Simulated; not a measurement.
Pair distribution function (total) of Li (bcc), cell Li54, started from the crystal, held near 2 GPa [in the run: it stayed crystalline; mean temperature 329 K (target 300 K); density 0.62 g/cm³, volume -13 % from the start crystal's; one k-point, which a denser mesh shifts by 0.0 GPa in pressure and 0.02 eV/Å in forces], from MD at 329 K. These are PBE (plane waves, PAW) values and carry that method's errors. Volume per atom 18.51 Å³, mean pressure 2.1 GPa.

(r (Å), g(r)): (1.90, 0.00); (1.94, 0.00); (1.98, 0.00); (2.02, 0.00); (2.06, 0.00); (2.10, 0.00); (2.14, 0.00); (2.18, 0.00); (2.22, 0.00); (2.26, 0.00); (2.30, 0.00); (2.34, 0.02); (2.38, 0.04); (2.42, 0.08); (2.46, 0.17); (2.50, 0.32); (2.54, 0.52); (2.58, 0.83); (2.62, 1.27); (2.66, 1.65); (2.70, 2.09); (2.74, 2.58); (2.78, 2.79); (2.82, 3.18); (2.86, 3.43); (2.90, 3.53); (2.94, 3.34); (2.98, 3.27); (3.02, 2.96); (3.06, 2.78); (3.10, 2.40); (3.14, 2.10); (3.18, 1.86); (3.22, 1.63); (3.26, 1.44); (3.30, 1.24); (3.34, 1.14); (3.38, 1.01); (3.42, 0.89); (3.46, 0.81); (3.50, 0.73); (3.54, 0.66); (3.58, 0.57); (3.62, 0.56); (3.66, 0.47); (3.70, 0.42); (3.74, 0.36); (3.78, 0.37); (3.82, 0.31); (3.86, 0.28); (3.90, 0.27); (3.94, 0.25); (3.98, 0.24); (4.02, 0.25); (4.06, 0.24); (4.10, 0.26); (4.14, 0.28); (4.18, 0.33); (4.22, 0.35); (4.26, 0.40); (4.30, 0.47); (4.34, 0.55); (4.38, 0.57); (4.42, 0.65); (4.46, 0.72); (4.50, 0.82); (4.54, 0.87); (4.58, 0.91); (4.62, 0.99); (4.66, 1.07); (4.70, 1.07); (4.74, 1.11); (4.78, 1.17); (4.82, 1.10); (4.86, 1.13); (4.90, 1.16); (4.94, 1.12)

Task: From the above, determine where the first shell ends and the number of neighbours in it.

Result: first minimum near 4.0 Å (g down to about 0.24); 13.9 neighbours in the shell, from n = 4πρ∫r²g(r)dr.
